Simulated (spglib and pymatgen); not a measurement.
Space group P6/mmm (No. 191); a = b = 5.307 Å, c = 4.194 Å, α = β = 90.00°, γ = 120.00°

```csv
atom,site,symmetry,x,y,z
Ca,1a,6/mmm,0.0000,0.0000,0.0000
Zn,3g,mmm,0.5000,0.5000,0.5000
Zn,2c,-6m2,0.3333,0.6667,0.0000
```

The cell is strained by +3 % along [110]; perpendicular directions and fractional coordinates are kept.

**Question.** Which space group has the crystal after this change?

**Answer.** Orthorhombic, point group mmm (order 8, from 24), Pearson symbol oS12. (No energy is implied.) Sites in one of the equivalent settings:

Space group Cmmm (No. 65); a = 5.466 Å, b = 9.192 Å, c = 4.194 Å, α = β = γ = 90.00°

| atom | site | symmetry | x | y | z |
|---|---|---|---|---|---|
| Ca | 2a | mmm | 0.0000 | 0.0000 | 0.0000 |
| Zn | 4f | ..2/m | 0.2500 | 0.2500 | 0.5000 |
| Zn | 2c | mmm | 0.0000 | 0.5000 | 0.5000 |
| Zn | 4i | m2m | 0.0000 | 0.3333 | 0.0000 |

Coordinates from mp-1734 of the Materials Project (computed, not measured). By spglib and pymatgen, symprec 0.01 Å.
